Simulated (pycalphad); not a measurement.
All values are pycalphad results on the COST 507 light-alloy database (1999) (1 atm), not direct measurements. These are 1990s assessments: newer ones move some temperatures and phases. Kinetics are ignored, which matters at the lower temperatures.

### Question
How does the equilibrium phase assembly of Mg-31.59Al (at.%) change on cooling from 1050 K to 350 K?

### Answer
```json
[
 {"T (K)": "711.5", "phases above": "liquid", "phases below": "ALMG_GAMMA + liquid"},
 {"T (K)": "709.4", "phases above": "ALMG_GAMMA + liquid", "phases below": "ALMG_GAMMA + hcp"}
]
```
Changes were sought between steps of 25 K, so a narrower field can be missed.

Database names, with the compositions (at.%) that they take in these runs: ALMG_GAMMA: Mg 59 Al 40.
